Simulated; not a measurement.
## Ga(1−x)B(x)As (zinc blende start): ordered cells across the composition range

Aim: how do volume, mixing energy and zone-centre response change with x in Ga(1−x)B(x)As (zinc blende start)?

Main program and level: unnamed code; DFT LDA, scalar-relativistic, plane waves, PAW; PAW set soft_1.

Report form: the programs' logs are mostly left out.

## 1. Starting point

The structure is cubic, space group F-43m (No. 216). Conventional cell: a = 5.650 Å, b = 5.650 Å, c = 5.650 Å, α = 90.00°, β = 90.00°, γ = 90.00°. Nearest to Ga lie 4 As at 2.45 Å. As has 4 Ga at 2.45 Å nearest. Farther neighbours are not listed.

Coordinates:

```cif
data_structure
_symmetry_space_group_name_H-M 'F-43m'
_symmetry_Int_Tables_number 216
_cell_length_a 5.6500
_cell_length_b 5.6500
_cell_length_c 5.6500
_cell_angle_alpha 90.000
_cell_angle_beta 90.000
_cell_angle_gamma 90.000
_cell_volume 180.36
loop_
_atom_site_label
_atom_site_type_symbol
_atom_site_symmetry_multiplicity
_atom_site_Wyckoff_symbol
_atom_site_fract_x
_atom_site_fract_y
_atom_site_fract_z
_atom_site_occupancy
Ga1 Ga 4 a 0.00000 0.00000 0.00000 1
As1 As 4 c 0.25000 0.75000 0.75000 1
```

## 2. First relaxation: x = 0

The cell for x = 0 and its atoms are relaxed from a typed start.

input.yaml

```yaml
crystal:
  lattice:
    - [5.65, 0.0, 0.0]
    - [0.0, 5.65, 0.0]
    - [0.0, 0.0, 5.65]
  atoms:
    - { symbol: Ga, position: [0.0, 0.0, 0.0] }
    - { symbol: Ga, position: [0.5, 0.5, 0.0] }
    - { symbol: Ga, position: [0.5, 0.0, 0.5] }
    - { symbol: Ga, position: [0.0, 0.5, 0.5] }
    - { symbol: As, position: [0.25, 0.25, 0.25] }
    - { symbol: As, position: [0.75, 0.75, 0.25] }
    - { symbol: As, position: [0.75, 0.25, 0.75] }
    - { symbol: As, position: [0.25, 0.75, 0.75] }
kpoints:
  mp_grid: { grid: [6, 6, 6] }
hamiltonian:
  xc: lda
  pseudopotentials: { kind: paw, paw: { folder: soft_1 }, xc_functional: pbe }
scf:
  occupations: { method: gaussian, width: 0.02 }
output:
  forces: true
  stress: true
  eigenvalues: true
relax:
  adjacent_minimum: "off"
  f_tol: 0.004
  max_steps: 80
  cell: { stress_tol: 0.04 }
```

Command:

```console
> dft run input.yaml --threads 4 --pin off --max-ram 16384MiB --backend cpu --events-out ev --progress --plain --runs-dir out
```

Run time: 27 s. Hardware: 4 threads of Arm Neoverse V1, shared host; peak memory 0.66 GiB; 1.8 min of CPU time.

Step by step:

```tsv
step	energy less that of the first step (eV)	largest force component (eV/Å)	pressure (GPa)	volume (Å³)
1	0.0000	0.0000	-1.76	180.36
2	-0.0253	0.0000	-0.22	176.44
3	-0.0257	0.0000	0.01	175.88
4*	-0.0251	0.0000	0.01	175.88
```

Relaxation steps marked * repeat the geometry before them on a plane-wave basis chosen anew for their cell, so energy and pressure can jump there.

The run keeps the 96 symmetry operations that it works with, so distortions that break them were not tested.

```tsv
conventional cell, symmetrised	before	after	change
a (Å)	5.650	5.603	-0.8 %
b (Å)	5.650	5.603	-0.8 %
c (Å)	5.650	5.603	-0.8 %
volume (Å³/atom)	22.55	21.99	-2.5 %
```

This step gave:

```yaml
pressure: 0.009538 GPa
gap_on_the_k_mesh: 0.4921 eV
volume_per_atom: 21.99 Å³
```

The relaxation ends at 21.99 Å³/atom.

The cell shrank by 2.5 % in volume.

## 3. A member of the series: x = 0

The relaxation for x = 0 is finished with tight tolerances.

input.yaml, the sections that differ from step 2:

```yaml
crystal:
  lattice:
    - [5.6028064624, 0.0, 0.0]
    - [0.0, 5.6028064624, 0.0]
    - [0.0, 0.0, 5.6028064624]
  atoms:
    - { symbol: Ga, position: [0.0, 0.0, 0.0] }
    - { symbol: Ga, position: [0.5, 0.5, 0.0] }
    - { symbol: Ga, position: [0.5, 0.0, 0.5] }
    - { symbol: Ga, position: [0.0, 0.5, 0.5] }
    - { symbol: As, position: [0.25, 0.25, 0.25] }
    - { symbol: As, position: [0.75, 0.75, 0.25] }
    - { symbol: As, position: [0.75, 0.25, 0.75] }
    - { symbol: As, position: [0.25, 0.75, 0.75] }
scf:
  occupations: { method: fixed }
relax:
  adjacent_minimum: "off"
  f_tol: 0.001
  max_steps: 60
  cell: { stress_tol: 0.01 }
# kpoints, hamiltonian, output: as in step 2
```

It took 16 s on 4 threads; peak memory 0.63 GiB.

Little changed from the start: no atom moved by 0.005 Å and no cell edge by 0.1 %.

The forces vanish by symmetry.

## 4. Zone-centre modes of the member: x = 0

The zone-centre modes follow for x = 0, with the response to a field. This cell is a multiple of the primitive cell of the parent lattice, whose zone-edge modes fold onto its centre.

Changes to input.yaml since step 3:

```diff
@@ -22,9 +22,6 @@
 output:
-  forces: true
-  stress: true
   eigenvalues: true
-relax:
-  adjacent_minimum: "off"
-  f_tol: 0.001
-  max_steps: 60
-  cell: { stress_tol: 0.01 }
+phonons:
+  method: dfpt
+  dielectric: true
+  rigid_motions: translations
```

Elapsed: 3.3 min, on 4 threads; peak memory 3.4 GiB.

Numbers from this step:

- sum-rule residual before enforcement: 6.94e-5 eV/Å²
- miss of the charge sum rule: 0.3050 e
- estimated error of the dielectric tensor: 1.589
- estimated error of the Born charges: 0.8560 e
- mean high-frequency dielectric constant: 14.79
- largest Born charge (third of the trace): 2.096 e
- mean static dielectric constant: 16.67
- top of the zone-centre spectrum with the field: 285.5 cm⁻¹
- highest mode at the zone centre of this cell (no LO-TO term): 268.9 cm⁻¹
- lowest mode at the zone centre of this cell, translations apart: 75.29 cm⁻¹

Without the LO-TO term. Patterns of degenerate modes are one choice out of their space. The modes at Γ (shares of kinetic energy by element, %):

```tsv
mode	frequency (cm⁻¹)	Ga %	As %
1	0.0	48	52
2	0.0	48	52
3	0.0	48	52
4	75.3	56	44
5	75.3	56	44
6	75.3	56	44
7	75.3	56	44
8	75.3	56	44
9	75.3	56	44
10	220.9	0	100
11	220.9	0	100
12	220.9	0	100
13	236.2	100	0
14	236.2	100	0
15	236.2	100	0
16	253.7	44	56
17	253.7	44	56
18	253.7	44	56
19	253.7	44	56
20	253.7	44	56
21	253.7	44	56
22	268.9	52	48
23	268.9	52	48
24	268.9	52	48
```

Displacements in mode 8 (75.3 cm⁻¹), the largest set to 1:
```
Ga1  0.00 -0.12 -0.80
Ga2 -0.13  0.79  0.80
Ga3  0.13  0.12 -0.88
Ga4  0.00 -0.79  0.88
As5 -0.44 -0.02 -0.33
As6  1.00 -0.09  0.33
As7 -1.00  0.02  0.44
As8  0.44  0.09 -0.44
```

Displacements in mode 22 (268.9 cm⁻¹), the largest set to 1:
```
Ga1  1.00  0.00  0.01
Ga2  1.00  0.00  0.01
Ga3  1.00  0.00  0.01
Ga4  1.00  0.00  0.01
As5 -0.93  0.00 -0.01
As6 -0.93  0.00 -0.01
As7 -0.93  0.00 -0.01
As8 -0.93  0.00 -0.01
```

Levels of the cell without the LO-TO term. Infrared lines, with heights relative to the strongest:

```tsv
position (cm⁻¹)	relative intensity
75	0.0
221	0.0
236	0.0
254	0.0
269	100
```

Without the field, and with the three translations set apart, the lowest mode of the cell is real, 75.3 cm⁻¹, and the highest lies at 268.9 cm⁻¹.

The log warns of the k mesh: “the force constants stand on the 6×6×6 k-mesh, whose period is 7.30 times the interband length at k = (0.0000, 0.0000, 0.0000), direct gap 0.492 eV, under 14: take them and everything formed from them as unconverged”. So the frequencies of this run count as unconverged too.

## 5. First relaxation: x = 1

The cell for x = 1 and its atoms are relaxed from a typed start.

System of this step: BAs. It takes space group F-43m (No. 216, cubic). The conventional cell has a = 4.780 Å, b = 4.780 Å, c = 4.780 Å, α = 90.00°, β = 90.00°, γ = 90.00°. Nearest to B lie 4 As at 2.07 Å. As has 4 B at 2.07 Å nearest. Farther neighbours are not listed.

input.yaml

```yaml
crystal:
  lattice:
    - [4.78, 0.0, 0.0]
    - [0.0, 4.78, 0.0]
    - [0.0, 0.0, 4.78]
  atoms:
    - { symbol: B, position: [0.0, 0.0, 0.0] }
    - { symbol: B, position: [0.5, 0.5, 0.0] }
    - { symbol: B, position: [0.5, 0.0, 0.5] }
    - { symbol: B, position: [0.0, 0.5, 0.5] }
    - { symbol: As, position: [0.25, 0.25, 0.25] }
    - { symbol: As, position: [0.75, 0.75, 0.25] }
    - { symbol: As, position: [0.75, 0.25, 0.75] }
    - { symbol: As, position: [0.25, 0.75, 0.75] }
kpoints:
  mp_grid: { grid: [6, 6, 6] }
hamiltonian:
  xc: lda
  pseudopotentials: { kind: paw, paw: { folder: soft_1 }, xc_functional: pbe }
scf:
  occupations: { method: gaussian, width: 0.02 }
output:
  forces: true
  stress: true
  eigenvalues: true
relax:
  adjacent_minimum: "off"
  f_tol: 0.004
  max_steps: 80
  cell: { stress_tol: 0.04 }
```

Run time: 11 s. Hardware: 4 threads; peak memory 0.41 GiB; 44 s of CPU time.

Step by step:

```tsv
step	energy less that of the first step (eV)	largest force component (eV/Å)	pressure (GPa)	volume (Å³)
1	0.0000	0.0000	-4.20	109.22
2	-0.0428	0.0000	-1.05	106.73
3	-0.0458	0.0000	0.05	105.92
4	-0.0458	0.0000	0.00	105.96
5*	-0.0441	0.0000	-0.02	105.96
```

Relaxation steps marked * repeat the geometry before them on a plane-wave basis chosen anew for their cell, so energy and pressure can jump there.

The run keeps the 96 symmetry operations that it works with, so distortions that break them were not tested.

```tsv
conventional cell, symmetrised	before	after	change
a (Å)	4.780	4.732	-1.0 %
b (Å)	4.780	4.732	-1.0 %
c (Å)	4.780	4.732	-1.0 %
volume (Å³/atom)	13.65	13.24	-3.0 %
```

The relaxation ends at 13.24 Å³/atom.

The cell shrank by 3.0 % in volume.

## 6. Relaxation of a member: x = 1

The relaxation for x = 1 is finished with tight tolerances.

input.yaml, the sections that differ from step 5:

```yaml
crystal:
  lattice:
    - [4.7320028875, 0.0, 0.0]
    - [0.0, 4.7320028875, 0.0]
    - [0.0, 0.0, 4.7320028875]
  atoms:
    - { symbol: B, position: [0.0, 0.0, 0.0] }
    - { symbol: B, position: [0.5, 0.5, 0.0] }
    - { symbol: B, position: [0.5, 0.0, 0.5] }
    - { symbol: B, position: [0.0, 0.5, 0.5] }
    - { symbol: As, position: [0.25, 0.25, 0.25] }
    - { symbol: As, position: [0.75, 0.75, 0.25] }
    - { symbol: As, position: [0.75, 0.25, 0.75] }
    - { symbol: As, position: [0.25, 0.75, 0.75] }
scf:
  occupations: { method: fixed }
relax:
  adjacent_minimum: "off"
  f_tol: 0.001
  max_steps: 60
  cell: { stress_tol: 0.01 }
# kpoints, hamiltonian, output: as in step 5
```

Run time: 6.7 s. Hardware: 4 threads; peak memory 0.4 GiB; 26 s of CPU time.

Little changed from the start: no atom moved by 0.005 Å and no cell edge by 0.1 %.

The forces vanish by symmetry.

## 7. Modes of this member: x = 1

The zone-centre modes follow for x = 1, with the response to a field. This cell is a multiple of the primitive cell of the parent lattice, whose zone-edge modes fold onto its centre.

input.yaml, the sections that differ from step 6:

```yaml
crystal:
  lattice:
    - [4.7318387755, 0.0, 0.0]
    - [0.0, 4.7318387755, 0.0]
    - [0.0, 0.0, 4.7318387755]
  atoms:
    - { symbol: B, position: [0.0, 0.0, 0.0] }
    - { symbol: B, position: [0.5, 0.5, 0.0] }
    - { symbol: B, position: [0.5, 0.0, 0.5] }
    - { symbol: B, position: [0.0, 0.5, 0.5] }
    - { symbol: As, position: [0.25, 0.25, 0.25] }
    - { symbol: As, position: [0.75, 0.75, 0.25] }
    - { symbol: As, position: [0.75, 0.25, 0.75] }
    - { symbol: As, position: [0.25, 0.75, 0.75] }
output:
  eigenvalues: true
phonons:
  method: dfpt
  dielectric: true
  rigid_motions: translations
# kpoints, hamiltonian, scf: as in step 6
# relax: removed
```

The job ended after 63 s (4 threads; peak memory 1.6 GiB; 3.9 min of CPU time).

Without the LO-TO term. Patterns of degenerate modes are one choice out of their space. Modes at Γ, with each element's share of the kinetic energy:

```tsv
mode	frequency (cm⁻¹)	B %	As %
1	0.0	13	87
2	0.0	13	87
3	0.0	13	87
4	192.7	7	93
5	192.7	7	93
6	192.7	7	93
7	192.7	7	93
8	192.7	7	93
9	192.7	7	93
10	321.7	0	100
11	321.7	0	100
12	321.7	0	100
13	640.4	93	7
14	640.4	93	7
15	640.4	93	7
16	640.4	93	7
17	640.4	93	7
18	640.4	93	7
19	700.0	87	13
20	700.0	87	13
21	700.0	87	13
22	740.8	100	0
23	740.8	100	0
24	740.8	100	0
```

Levels of the cell without the LO-TO term. Infrared lines, with heights relative to the strongest:

```tsv
position (cm⁻¹)	relative intensity
193	0.0
322	0.0
640	0.0
700	100
741	0.0
```

Without the field, and with the three translations set apart, the lowest mode of the cell is real, 193 cm⁻¹, and the highest lies at 740.8 cm⁻¹.

The log warns of the k mesh: “the force constants stand on the 6×6×6 k-mesh, whose period is 12.72 times the interband length at k = (0.0000, 0.0000, 0.0000), direct gap 1.317 eV, under 14: take them and everything formed from them as unconverged”. So the frequencies of this run count as unconverged too.

## 8. First relaxation: x = 0.5

The cell for x = 0.5 and its atoms are relaxed from a typed start.

System of this step: GaBAs2. The structure is tetragonal, space group P-4m2 (No. 115). Conventional cell: a = 3.688 Å, b = 3.688 Å, c = 5.215 Å, α = 90.00°, β = 90.00°, γ = 90.00°. Nearest to B lie 4 As at 2.26 Å. Nearest to Ga lie 4 As at 2.26 Å. Nearest to As lie 2 B at 2.26 Å and 2 Ga at 2.26 Å. Farther neighbours are not listed.

input.yaml

```yaml
crystal:
  lattice:
    - [5.215, 0.0, 0.0]
    - [0.0, 5.215, 0.0]
    - [0.0, 0.0, 5.215]
  atoms:
    - { symbol: B, position: [0.0, 0.0, 0.0] }
    - { symbol: B, position: [0.5, 0.5, 0.0] }
    - { symbol: Ga, position: [0.5, 0.0, 0.5] }
    - { symbol: Ga, position: [0.0, 0.5, 0.5] }
    - { symbol: As, position: [0.25, 0.25, 0.25] }
    - { symbol: As, position: [0.75, 0.75, 0.25] }
    - { symbol: As, position: [0.75, 0.25, 0.75] }
    - { symbol: As, position: [0.25, 0.75, 0.75] }
kpoints:
  mp_grid: { grid: [6, 6, 6] }
hamiltonian:
  xc: lda
  pseudopotentials: { kind: paw, paw: { folder: soft_1 }, xc_functional: pbe }
scf:
  occupations: { method: gaussian, width: 0.02 }
output:
  forces: true
  stress: true
  eigenvalues: true
relax:
  adjacent_minimum: "off"
  f_tol: 0.004
  max_steps: 80
  cell: { stress_tol: 0.04 }
```

Wall time 59 s (4 threads); peak memory 0.6 GiB; 3.8 min of CPU time.

Relaxation path:

```tsv
step	energy less that of the first step (eV)	largest force component (eV/Å)	pressure (GPa)	volume (Å³)
1	0.0000	3.5736	1.50	141.83
2	-1.3252	0.0257	1.28	137.06
3	-1.4206	0.1906	0.52	137.64
4	-1.4297	0.0320	-0.17	138.71
5	-1.4300	0.0018	-0.01	138.48
6*	-1.4292	0.0019	-0.01	138.48
```

Relaxation steps marked * repeat the geometry before them on a plane-wave basis chosen anew for their cell, so energy and pressure can jump there.

Forces are held to the 16 operations that the run works with; a distortion that breaks them can't arise in this run.

```tsv
cell as run	before	after	change
a (Å)	5.215	5.110	-2.0 %
b (Å)	5.215	5.110	-2.0 %
c (Å)	5.215	5.303	+1.7 %
volume (Å³/atom)	17.73	17.31	-2.4 %
```

The atoms that moved most (Å, as changes of fractional coordinates times the final cell):

```tsv
atom	dx	dy	dz	length
As7	0.000	0.000	0.199	0.199
As8	0.000	0.000	0.199	0.199
As5	0.000	0.000	-0.199	0.199
As6	0.000	0.000	-0.199	0.199
```

The relaxed structure:

```cif
data_structure
_symmetry_space_group_name_H-M 'P 1'
_symmetry_Int_Tables_number 1
_cell_length_a 5.1101
_cell_length_b 5.1101
_cell_length_c 5.3030
_cell_angle_alpha 90.000
_cell_angle_beta 90.000
_cell_angle_gamma 90.000
_cell_volume 138.48
loop_
_atom_site_label
_atom_site_type_symbol
_atom_site_fract_x
_atom_site_fract_y
_atom_site_fract_z
_atom_site_occupancy
B1 B 0.00000 0.00000 0.00000 1
B2 B 0.50000 0.50000 0.00000 1
Ga3 Ga 0.50000 0.00000 0.50000 1
Ga4 Ga 0.00000 0.50000 0.50000 1
As5 As 0.25000 0.25000 0.21254 1
As6 As 0.75000 0.75000 0.21254 1
As7 As 0.75000 0.25000 0.78746 1
As8 As 0.25000 0.75000 0.78746 1
```

The relaxation ends at 17.31 Å³/atom.

[end of part 1 of 2]

[Logs are printed without paths, hosts, clocks, repeated set-up lines and the standing remarks that a program may print on its own settings, such as how far it seeks lower states.]

[Hosts, paths, dates, database ids (printed as entryN), source tags and the programs' standing remarks are cut or masked in the printed files.]
